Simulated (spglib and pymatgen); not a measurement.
Film: ScAlCO, P6₃mc (No. 186), a = b = 3.2409 Å, c = 10.1723 Å, α = β = 90.00°, γ = 120.00°.

Substrate: Al2O3, R-3c, hexagonal axes (No. 167), a = b = 4.8050 Å, c = 13.1162 Å, α = β = 90.00°, γ = 120.00°; face (001).

Question: Find a small coincidence cell for low-index faces of ScAlCO on Al2O3 (001), and its misfit.

Answer: This is not unique; one that fits is lattice matching after Zur and McGill, cells up to 250 Å², about 3 % in length and 1 % in angle, strain as put on the film; geometry alone, chemistry at the interface ignored.

```
film face  film meshes  substrate meshes  area (Å²)  side 1 (Å)  side 2 (Å)  angle (°)  strain 1 (%)  strain 2 (%)
---------  -----------  ----------------  ---------  ----------  ----------  ---------  ------------  ------------
(001)                7                 3       60.0        8.32        8.32       60.0          -2.9          -2.9
(100)             none                 –          –           –           –          –             –             –
(110)             none                 –          –           –           –          –             –             –
(101)             none                 –          –           –           –          –             –             –
```

Al2O3: The structure is the DFT-relaxed one (GGA, GGA+U or r2SCAN) of Materials Project entry mp-1143.

Coordinates from mp-1080747 of the Materials Project (computed, not measured). Analysis: spglib and pymatgen, 0.01 Å.
